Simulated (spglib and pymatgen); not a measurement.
## Pr(Ge2Rh3)2: one structure

```yaml
crystal:
  lattice:
    - [7.16727, 0.00000, 0.00000]
    - [-3.58364, 6.20704, 0.00000]
    - [0.00000, 0.00000, 3.87502]
  atoms:
    - { symbol: Pr, position: [0.66667, 0.33333, 0.00000] }
    - { symbol: Ge, position: [0.00000, 0.00000, 0.00000] }
    - { symbol: Ge, position: [0.46753, 0.53247, 0.50000] }
    - { symbol: Ge, position: [0.06495, 0.53247, 0.50000] }
    - { symbol: Ge, position: [0.46753, 0.93505, 0.50000] }
    - { symbol: Rh, position: [0.19976, 0.80024, 0.00000] }
    - { symbol: Rh, position: [0.60049, 0.80024, 0.00000] }
    - { symbol: Rh, position: [0.19976, 0.39951, 0.00000] }
    - { symbol: Rh, position: [0.86777, 0.13223, 0.50000] }
    - { symbol: Rh, position: [0.26447, 0.13223, 0.50000] }
    - { symbol: Rh, position: [0.86777, 0.73553, 0.50000] }
```

Question: Compute the reciprocal basis b1, b2, b3 (a_i·b_j = 2π δ_ij).

Answer: rows in 1/Å:
```
0.8766  0.5061  0.0000
0.0000  1.0123  0.0000
0.0000  0.0000  1.6215
```

Zone volume 1.439 Å⁻³.

Question: How many irreducible k-points remain of a Γ-centred 4×4×6 mesh, with time reversal?

Answer: 16 of 96.

The structure is the DFT-relaxed one (GGA, GGA+U or r2SCAN) of Materials Project entry mp-1102817. By spglib and pymatgen, symprec 0.01 Å.
